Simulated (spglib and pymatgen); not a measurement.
Space group Pnma (No. 62); a = 5.727 Å, b = 3.443 Å, c = 10.820 Å, α = 90.00°, β = 90.00°, γ = 90.00°

```csv
atom,site,symmetry,x,y,z
Gd,4c,.m.,0.0850,0.2500,0.1385
Mo,4c,.m.,0.0936,0.7500,0.3913
C,4c,.m.,0.1585,0.2500,0.7521
C,4c,.m.,0.2186,0.2500,0.4813
```

In the conventional cell, repeated periodically, the C atom at (0.1585, 0.2500, 0.7521) of the first cell is removed; no atom relaxes.

**Question.** What space group results, and how do the sites split?

**Answer.** Monoclinic, point group m (order 2, from 8), Pearson symbol mP15. Geometry alone; nothing is said of energy. Sites in one of the equivalent settings:

Space group Pm (No. 6); a = 5.727 Å, b = 3.443 Å, c = 10.820 Å, α = β = γ = 90.00°

```
atom  site  symmetry       x       y       z
----  ----  --------  ------  ------  ------
Gd      1a         m  0.5851  0.0000  0.3615
Gd      1b         m  0.4150  0.5000  0.6385
Gd      1b         m  0.9150  0.5000  0.8615
Gd      1a         m  0.0850  0.0000  0.1385
Mo      1a         m  0.9064  0.0000  0.6087
Mo      1b         m  0.0936  0.5000  0.3913
Mo      1b         m  0.5936  0.5000  0.1087
Mo      1a         m  0.4064  0.0000  0.8913
C       1a         m  0.6586  0.0000  0.7479
C       1b         m  0.3415  0.5000  0.2521
C       1b         m  0.8415  0.5000  0.2479
C       1a         m  0.2186  0.0000  0.4813
C       1b         m  0.7814  0.5000  0.5187
C       1b         m  0.2814  0.5000  0.9813
C       1a         m  0.7186  0.0000  0.0187
```

Coordinates from mp-1106263 of the Materials Project (computed, not measured). Analysis: spglib and pymatgen, 0.01 Å.
